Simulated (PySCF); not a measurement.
Gas-phase reaction: F + 2 Cl + C₂F₅ → 2 CClF₃

Computed with PySCF and rigid-rotor harmonic-oscillator thermochemistry at 1 bar. † marks an energy on the PBE0/def2-TZVP geometry and frequencies; other levels use their own. MP2 freezes the core. 6-31G* has spherical d functions here. Open shells (unrestricted): F (multiplicity 2), Cl (multiplicity 2), C₂F₅ (multiplicity 2); the rest are closed-shell singlets. Spin-orbit splitting is ignored; it lowers the true energy and changes the entropy of F, Cl. B3LYP is the form with VWN-RPA correlation. C₂F₅: computed as isolated molecules; such fragments, hydroxides, amides, oligomers or adducts are transient or little studied in the gas. MP2 isn't extrapolated to the basis-set limit.

r2SCAN/def2-TZVP† gives ΔH°(298 K) = -847 kJ.

Problem. What do MP2/def2-SVP†, B3LYP/def2-TZVP†, HF/6-31G* give?

Solution. MP2/def2-SVP†: -828 kJ; B3LYP/def2-TZVP†: -804 kJ; HF/6-31G*: -478 kJ. For scale, ΔH°(298 K) is -847 kJ at this level, -863 kJ at ωB97M-V/def2-TZVP†, and runs from -1070 to -478 kJ over the 18 levels computed.
